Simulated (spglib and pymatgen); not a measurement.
Total pair distribution g(r) of the ideal crystal, all pairs weighted alike, broadened by a Gaussian of σ = 0.08 Å:

```
r (Å) | g(r)
      2.2 |  0.00
      2.3 | # 0.05
      2.4 | ####### 0.68
      2.5 | ########################### 2.47
      2.6 | ############################ 2.58
      2.7 | ######## 0.73
      2.8 | # 0.05
      2.9 | # 0.12
      3.0 | ############# 1.16
      3.1 | ############################## 2.72
      3.2 | ####################### 2.11
      3.3 | ############## 1.26
      3.4 | ######### 0.84
      3.5 | ################### 1.73
      3.6 | ############################# 2.59
      3.7 | ############## 1.24
      3.8 | ### 0.29
      3.9 | ######### 0.85
      4.0 | ################ 1.46
      4.1 | ############ 1.08
      4.2 | ######## 0.77
      4.3 | ########## 0.89
      4.4 | ######### 0.83
      4.5 | ### 0.30
      4.6 | ##### 0.48
      4.7 | ######## 0.75
      4.8 | ### 0.31
      4.9 | ## 0.21
      5.0 | ########## 0.91
      5.1 | ################ 1.45
      5.2 | ########### 1.01
      5.3 | ######## 0.76
      5.4 | ######## 0.70
      5.5 | ######## 0.71
      5.6 | ############# 1.18
      5.7 | ################## 1.63
      5.8 | ############### 1.38
      5.9 | ############# 1.19
      6.0 | ############### 1.35
```

### Question
To which candidate does the pair distribution belong?
A) PrCrSe3, Pnma (No. 62), a = 8.1881 Å, b = 3.9738 Å, c = 13.7745 Å, α = β = γ = 90.00°
B) Ta4CrSe8, P6₃/mmc (No. 194), a = b = 6.9381 Å, c = 12.8658 Å, α = β = 90.00°, γ = 120.00°
C) Pr3Se3N, Pnma (No. 62), a = 12.9275 Å, b = 4.1689 Å, c = 13.6252 Å, α = β = γ = 90.00°
D) Pr4Se3N2, C2/c (No. 15), a = 13.2599 Å, b = 10.2952 Å, c = 6.5291 Å, α = γ = 90.00°, β = 90.22°

### Answer
A, PrCrSe3, Pnma (No. 62), a = 8.1881 Å, b = 3.9738 Å, c = 13.7745 Å, α = β = γ = 90.00°

Other candidates: Pr4Se3N2, DFT-relaxed, Materials Project mp-31303; Ta4CrSe8, DFT-relaxed, Materials Project mp-1208377; Pr3Se3N, DFT-relaxed, Materials Project mp-1209746.

Structure: Materials Project mp-861512, relaxed with DFT. Worked out with spglib and pymatgen to 0.01 Å.
